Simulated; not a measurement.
Time series of an NVE run of Be (hcp), cell Be180, started from the crystal [in the run: it stayed crystalline; density 1.86 g/cm³]. Calculation: PBE (plane waves, PAW). Free energies are counted from the first row's. On the run's last frame a denser k-mesh moved the forces by 0.016 eV/Å rms, the static pressure by -0.01 GPa and the free energy by 3 meV/atom, which is about how far such values are converged.

```csv
t (fs),F − F0 (eV),E_kin (eV),P (GPa)
0.0,0.000,7.287,-0.08
84.0,0.117,7.169,-0.09
168.0,0.747,6.543,0.00
252.0,0.639,6.651,0.02
336.0,0.696,6.594,0.00
420.0,0.678,6.610,0.01
504.0,0.632,6.657,-0.01
588.0,1.046,6.247,0.07
672.0,0.163,7.123,-0.05
756.0,0.483,6.805,-0.03
840.0,0.134,7.152,-0.04
924.0,0.681,6.606,-0.01
1008.0,0.445,6.843,-0.01
1092.0,0.204,7.082,-0.06
1176.0,0.300,6.988,-0.02
1260.0,0.169,7.117,-0.07
1344.0,0.517,6.768,-0.01
1428.0,0.609,6.680,0.02
1512.0,0.849,6.440,0.02
1596.0,0.038,7.248,-0.04
1680.0,0.491,6.795,-0.02
1764.0,-0.147,7.431,-0.07
1848.0,0.673,6.614,-0.02
1932.0,1.126,6.164,0.04
2016.0,0.246,7.038,-0.07
2100.0,1.043,6.246,0.03
2184.0,0.870,6.418,-0.01
2268.0,0.449,6.836,-0.05
2352.0,0.612,6.675,0.00
2436.0,0.807,6.481,0.01
2520.0,0.523,6.764,0.00
2604.0,0.234,7.051,-0.03
2688.0,0.213,7.070,-0.06
2772.0,0.204,7.080,-0.05
2856.0,-0.277,7.559,-0.10
2940.0,-0.234,7.517,-0.10
3024.0,0.437,6.847,-0.08
3108.0,-0.087,7.370,-0.10
3192.0,0.613,6.672,-0.03
3276.0,0.464,6.820,-0.05
3360.0,0.638,6.647,-0.03
3444.0,0.438,6.848,-0.04
3528.0,0.193,7.090,-0.07
3612.0,0.879,6.406,-0.01
3696.0,0.098,7.185,-0.09
3780.0,0.469,6.816,-0.05
3864.0,0.224,7.060,-0.07
3948.0,0.088,7.193,-0.07
4032.0,0.331,6.953,-0.03
4116.0,0.558,6.727,-0.01
4200.0,0.257,7.026,-0.06
4284.0,-0.110,7.389,-0.12
4368.0,-0.086,7.367,-0.10
```

Problem. Estimate the mean temperature and pressure of the run and judge its energy conservation.

Solution. With 3N − 3 = 537 degrees of freedom, T = 2⟨E_kin⟩/((3N − 3)k_B) = 296 K over all steps; mean pressure -0.03 GPa; F + E_kin drifts by -0.01 meV/atom per ps, negligible against the kinetic energy of 38 meV/atom.
